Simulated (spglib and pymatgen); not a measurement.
Space group Pm-3m (No. 221); a = b = c = 3.361 Å, α = β = γ = 90.00°

```json
[
 {"atom": "Cd", "site": "1a", "symmetry": "m-3m", "x": "0.0000", "y": "0.0000", "z": "0.0000"},
 {"atom": "Au", "site": "1b", "symmetry": "m-3m", "x": "0.5000", "y": "0.5000", "z": "0.5000"}
]
```

Task: What layers does a cut along (110) meet, and what is the surface unit cell?

Result: Surface mesh 3.361 Å × 4.753 Å, angle 90.0°, area 15.98 Å². The stacking repeats (up to a lateral shift) every 2.377 Å. Layers (atoms within 0.1 Å grouped), per mesh:

```json
[
 {"layer": "1", "height (Å)": "0.00", "atoms": "Cd Au", "gap to next (Å)": "2.38"}
]
```

Structure: Materials Project mp-2757, relaxed with DFT. (spglib and pymatgen; tolerance 0.01 Å.)
